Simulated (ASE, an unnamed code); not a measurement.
One thermal frame of composition Al2Si2O7, cell Al16Si16O56, first heated far above this temperature, then brought to it, at a temperature that wasn't checked against the liquidus, so perhaps supercooled [in the CHGNet run: no diffusion was seen (a glass or a viscous melt); mean temperature 1944 K (target 1890 K); density 2.32 g/cm³, volume +3 % from the start cell's; mean pressure 1.4 GPa against a target of 0], 1890 K, computed in the unnamed code (plane waves, PAW) at several levels on the same positions and k-sampling (Γ only); no spin polarisation or spin-orbit coupling.

Warnings of the HSE06 run: stress exchange threshold loose, stress scf threshold loose. 

The frame comes from MD with CHGNet (ASE). The base level is PBE (cutoff 420 eV), whose static pressure on this k-sampling is -1.1 GPa. On the run's last frame a denser k-mesh moved the forces by 0.004 eV/Å rms, the static pressure by 0.01 GPa and the free energy by -1 meV/atom, which is about how far such values are converged. That check is the base level's; hybrids converge more slowly with the size of the cell. Differences between levels on one k-sampling err less than the absolute values. Cutoffs of the other levels: 500 eV for r2SCAN, the files' default (420 eV for most) otherwise. Volume per atom 14.46 Å³.

```tsv
level	static pressure less the base's (GPa)	rms force change from the base (eV/Å)	gap at the supercell's Γ (eV)	cost
PBE	0	0	2.27	(base)
r2SCAN	…	…	…	very roughly 90 core-seconds
HSE06	…	…	…	roughly 8 core-minutes
```

Fill in the missing entries.


- r2SCAN, static pressure less the base's (GPa): -4.4
- r2SCAN, rms force change from the base (eV/Å): 0.19
- r2SCAN, gap at the supercell's Γ (eV): 2.81
- HSE06, static pressure less the base's (GPa): -4.7
- HSE06, rms force change from the base (eV/Å): 0.24
- HSE06, gap at the supercell's Γ (eV): 3.87

The unnamed code is an electronic-structure program.
